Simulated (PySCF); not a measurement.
Gas-phase reaction: 2 HBNH + H2 + 3 Cl2 ⇌ 2 BCl3.NH3

Method: PySCF energies (xtb for GFN2) plus ideal-gas RRHO corrections (1 bar). † marks an energy on the PBE0/def2-TZVP geometry and frequencies; other levels use their own. All species are closed-shell singlets. Adducts (BCl3.NH3) have no counterpoise correction, and HF, PBE, BLYP, B3LYP and PBE0 lack dispersion. HBNH, BCl3.NH3: computed as isolated molecules; such fragments, hydroxides, amides, oligomers or adducts are transient or little studied in the gas. The harmonic model lacks anharmonicity and excited electronic states, which grow with temperature; levels with a mode under 35 cm⁻¹ are left out. Internal rotation in BCl3.NH3 is treated as a harmonic vibration of one conformer, which makes the entropy rough.

ΔH° and ΔS° at 298 K: GFN2-xTB -718 kJ, -530 J/K; M06-2X/def2-TZVP† -1203 kJ, -557 J/K; PBE0/def2-QZVP† -1213 kJ, -557 J/K; PBE0/def2-SVP† -1356 kJ, -557 J/K.

Question: With the heat capacities included, give log10 K (1 bar) at 800, 1000, 1200, 1800, 2000 K from GFN2-xTB, M06-2X/def2-TZVP†, PBE0/def2-QZVP†, PBE0/def2-SVP†.

Answer: 
| T (K) | GFN2-xTB | M06-2X/def2-TZVP† | PBE0/def2-QZVP† | PBE0/def2-SVP† |
|---|---|---|---|---|
| 800 | 19.1 | 49.2 | 49.8 | 59.2 |
| 1000 | 9.8 | 33.4 | 34.0 | 41.4 |
| 1200 | 3.6 | 23.0 | 23.5 | 29.7 |
| 1800 | -6.5 | 5.7 | 6.0 | 10.2 |
| 2000 | -8.4 | 2.3 | 2.6 | 6.3 |
